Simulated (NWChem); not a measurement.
Molecule: C$_{3}$H$_{6}$Se; SMILES C1C[Se]C1

```xyz
10

C     -0.1871    -1.7154     0.0000
C      0.1394    -0.7768     1.1683
Se    -0.0261     0.8104     0.0000
C      0.1394    -0.7768    -1.1683
H      0.3655    -2.6697     0.0000
H     -1.2622    -1.9497     0.0000
H     -0.5551    -0.7917     2.0192
H      1.1715    -0.8688     1.5361
H      1.1715    -0.8688    -1.5361
H     -0.5551    -0.7917    -2.0192
```
Atoms are numbered in this order, from 1.

Computed with NWChem. Medium grid unless said otherwise, to which SCAN and Minnesota functionals are sensitive. All runs use the structure optimised with PBE0/def2-SVP.

Question: Order these by “dipole (D)”, lowest first: r2SCAN/def2-SVP; B3LYP/def2-SVP; PBE0/def2-SVP.

Answer: B3LYP/def2-SVP (1.61), PBE0/def2-SVP (1.71), r2SCAN/def2-SVP (1.77)
